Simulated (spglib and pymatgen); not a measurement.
Space group P4/nmm, origin choice 1 (No. 129); a = 4.483 Å, b = 4.483 Å, c = 9.653 Å, α = 90.00°, β = 90.00°, γ = 90.00°

```tsv
atom	site	symmetry	x	y	z
Ba	2c	4mm	0.5000	0.0000	0.1549
Cd	2b	-4m2	0.5000	0.5000	0.5000
As	2c	4mm	0.0000	0.5000	0.3219
F	2a	-4m2	0.0000	0.0000	0.0000
```

Q: List the spots of the zero-order Laue zone for the beam along [110].

A: one of each Friedel pair, out to 0.61 1/Å (kinematic intensities, thin crystal, no double diffraction; above 0.5 % of the strongest):

| hkl | g (1/Å) | d (Å) | I (%) |
|---|---|---|---|
| 001 | 0.104 | 9.653 | 0.9 |
| 002 | 0.207 | 4.827 | 1.2 |
| 003 | 0.311 | 3.218 | 45 |
| 1 -1 0 | 0.315 | 3.170 | 19 |
| 1 -1 1 | 0.332 | 3.012 | 33 |
| 1 -1 -1 | 0.332 | 3.012 | 33 |
| 1 -1 2 | 0.377 | 2.650 | 100 |
| 1 -1 -2 | 0.377 | 2.650 | 100 |
| 004 | 0.414 | 2.413 | 0.5 |
| 1 -1 3 | 0.443 | 2.258 | 1.1 |
| 1 -1 -3 | 0.443 | 2.258 | 1.1 |
| 005 | 0.518 | 1.931 | 16 |
| 1 -1 4 | 0.521 | 1.920 | 70 |
| 1 -1 -4 | 0.521 | 1.920 | 70 |
| 1 -1 5 | 0.606 | 1.649 | 1.4 |
| 1 -1 -5 | 0.606 | 1.649 | 1.4 |

The structure is the DFT-relaxed one (GGA, GGA+U or r2SCAN) of Materials Project entry mp-1095151. By spglib and pymatgen, symprec 0.01 Å.
